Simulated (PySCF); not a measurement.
Gas-phase reaction: 2 CH3 + 3 AlH = 2 AlCH3 + AlH3

Method: PySCF energies plus ideal-gas RRHO corrections (1 bar). † marks an energy on the PBE0/def2-TZVP geometry and frequencies. MP2 and CCSD(T) freeze the core. Open shells (unrestricted): CH3 (multiplicity 2); the rest are closed-shell singlets. AlCH3, AlH3: computed as isolated molecules; such fragments, hydroxides, amides, oligomers or adducts are transient or little studied in the gas. MP2 isn't extrapolated to the basis-set limit. CCSD(T) isn't extrapolated to the basis-set limit.

MP2/def2-SVP† gives ΔH°(298 K) = -561 kJ.

Q: What do M06-2X/def2-TZVP†, CCSD(T)/def2-SVP†, HF/def2-TZVP† give?

A: M06-2X/def2-TZVP†: -556 kJ; CCSD(T)/def2-SVP†: -522 kJ; HF/def2-TZVP†: -385 kJ. For scale, ΔH°(298 K) is -561 kJ at this level, -554 kJ at ωB97M-V/def2-TZVP†, and runs from -724 to -381 kJ over the 20 levels computed.
